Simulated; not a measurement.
Habitual settings against a tight run: Zr2Al3Zn (P1, 6 atoms in the cell)

Self-consistent single point.

```
Zr2Al3Zn
1.0
    2.65322     1.53184     4.24746
   -2.65322     1.53184     4.24746
    0.00000    -3.06368     4.24746
Zr Al Zn
2 3 1
Direct
  0.65620   0.65016   0.61389
  0.37595   0.38468   0.36038
  0.99798   0.48746   0.00042
  0.97971   0.00550   0.50660
  0.49000   0.98450   0.99751
  0.00016   0.98770   0.02120
```

Method of the run: PBEsol, default PAW files made with PBE (plane waves).

Base settings: basis.ecutwfc = 420 eV; kpoints.mp_grid.grid = 7 7 7; hamiltonian.xc = pbesol; hamiltonian.pseudopotentials = {kind: paw} (the program's default PAW files); scf.occupations.method = cold; scf.occupations.width = 0.2 eV.

Tight run (finer mesh or higher cutoff; not a proven limit): basis.ecutwfc: 420 eV → 590 eV; kpoints.mp_grid.grid: 7 7 7 → 10 10 10; scf.convergence.dr2_threshold: default (1e-07 eV) → 1e-09 eV. It gave Fermi level (on the code's own zero) 11.38 eV; pressure 0.05 GPa; largest force (vector length) 2.302 eV/Å.

Quick runs, as changes from the base:
- A: the base itself
- B: basis.ecutwfc: 420 eV → 210 eV; kpoints.mp_grid.grid: 7 7 7 → 2 2 2
- C: basis.ecutwfc: 420 eV → 335 eV; kpoints.mp_grid.grid: 7 7 7 → 6 6 6; kpoints.mp_grid.shift: default → 0.5 0.5 0.5
- D: basis.ecutwfc: 420 eV → 210 eV; kpoints.mp_grid.grid: 7 7 7 → 4 4 4; hamiltonian.xc: pbesol → lda; scf.occupations.width: 0.2 eV → 0.136 eV; kpoints.mp_grid.shift: default → 0.5 0.5 0.5 [LDA (PW92)]
- E: basis.ecutwfc: 420 eV → 250 eV; kpoints.mp_grid.grid: 7 7 7 → 3 3 3; scf.occupations.method: cold → methfessel_paxton; scf.occupations.width: 0.2 eV → 0.272 eV
- F: basis.ecutwfc: 420 eV → 210 eV; kpoints.mp_grid.grid: 7 7 7 → 8 8 8; scf.occupations.method: cold → fermi_dirac; kpoints.mp_grid.shift: default → 0.5 0.5 0.5

Energies are extrapolated to zero smearing width, which holds to low order in the width alone.

Dashes: time of B, C, D, E, under 30 s; energy of D, another energy zero.

† marks runs with another functional, U, potentials or spin treatment: their distance from the tight run is not a convergence error alone.

The count of work is k-points × plane waves × bands × iterations; it is no time. Core times come from one kind of shared machine and are given to one figure; runs under 30 s give none.

Pressures in the table are the program's without its Pulay estimate, at a fixed set of plane waves; the tight run's value above holds the estimate.

The starting cell comes from a database of computed structures (which also holds hypothetical and non-ambient phases and stackings), without a prior relaxation at this level. Its atoms were displaced at random from the sites of space group no. 166. In the base run, forces exceed 1 eV/Å.

```tsv
run	energy less tight (meV/atom)	pressure less tight (GPa)	largest miss in a force vector (eV/Å)	count of work / tight	core time / tight (rough)
A	0.7	-0.04	0.009	0.16	0.2
B	1207.5	-48.10	0.826	0.0030	–
C	11.6	-0.84	0.010	0.071	–
D†	–	-52.90	0.188	0.012	–
E	324.9	-16.86	0.254	0.0060	–
F	1240.0	-49.44	0.190	0.099	0.1
```

Among the runs at the tight run's level, the energy misses run from 0.7 to 1240.0 meV/atom.

Keys are those of the program.
